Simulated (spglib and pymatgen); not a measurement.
## ErMnGe in Pnma

Space group Pnma (No. 62); a = 7.002 Å, b = 4.069 Å, c = 7.915 Å, α = 90.00°, β = 90.00°, γ = 90.00°

| atom | site | symmetry | x | y | z |
|---|---|---|---|---|---|
| Er | 4c | .m. | 0.0257 | 0.2500 | 0.6801 |
| Mn | 4c | .m. | 0.1324 | 0.2500 | 0.0536 |
| Ge | 4c | .m. | 0.2742 | 0.2500 | 0.3785 |

In the conventional cell, repeated periodically, the Ge atom at (0.2742, 0.2500, 0.3785) of the first cell is replaced by Sc; no atom relaxes.

Question: What space group results, and how do the sites split?

Answer: Monoclinic, point group m (order 2, from 8), Pearson symbol mP12. Geometry alone; nothing is said of energy. Sites in one of the equivalent settings:

Space group Pm (No. 6); a = 7.0016 Å, b = 4.0690 Å, c = 7.9151 Å, α = β = γ = 90.00°

```
atom  site  symmetry       x       y       z
----  ----  --------  ------  ------  ------
Er      1a         m  0.5257  0.0000  0.8199
Er      1b         m  0.4743  0.5000  0.1801
Er      1b         m  0.9743  0.5000  0.3199
Er      1a         m  0.0257  0.0000  0.6801
Mn      1b         m  0.3676  0.5000  0.5536
Mn      1a         m  0.6324  0.0000  0.4464
Mn      1a         m  0.1324  0.0000  0.0536
Mn      1b         m  0.8676  0.5000  0.9464
Sc      1a         m  0.2742  0.0000  0.3785
Ge      1b         m  0.7258  0.5000  0.6215
Ge      1b         m  0.2258  0.5000  0.8785
Ge      1a         m  0.7742  0.0000  0.1215
```

Structure: Materials Project mp-20172, relaxed with DFT. By spglib and pymatgen, symprec 0.01 Å.
